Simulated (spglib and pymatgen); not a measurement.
```cif
data_Fe4Se8
_chemical_formula_sum 'Fe4 Se8'
_space_group_name_H-M_alt 'Pa-3'
_space_group_IT_number 205
_space_group_name_Hall '-P 2ac 2ab 3'
_cell_length_a 5.76633
_cell_length_b 5.76633
_cell_length_c 5.76633
_cell_angle_alpha 90.000
_cell_angle_beta 90.000
_cell_angle_gamma 90.000
loop_
_atom_site_label
_atom_site_type_symbol
_atom_site_symmetry_multiplicity
_atom_site_Wyckoff_symbol
_atom_site_fract_x
_atom_site_fract_y
_atom_site_fract_z
_atom_site_occupancy
Fe1 Fe 4 a 0.00000 0.00000 0.00000 1
Se1 Se 8 c 0.37727 0.37727 0.37727 1
```

**Question.** What layers does a cut along (211) meet, and what is the surface unit cell?

**Answer.** Surface mesh 8.155 Å × 9.988 Å, angle 90.0°, area 81.45 Å². The stacking repeats (up to a lateral shift) every 2.354 Å. Layers (atoms within 0.1 Å grouped), per mesh:

| layer | height (Å) | atoms | gap to next (Å) |
|---|---|---|---|
| 1 | 0.00 | Fe2 | 0.59 |
| 2 | 0.59 | Se2 | 0.59 |
| 3 | 1.18 | Se4 Fe2 | 0.59 |
| 4 | 1.77 | Se2 | 0.59 |

Coordinates from mp-1103177 of the Materials Project (computed, not measured). (spglib and pymatgen; tolerance 0.01 Å.)
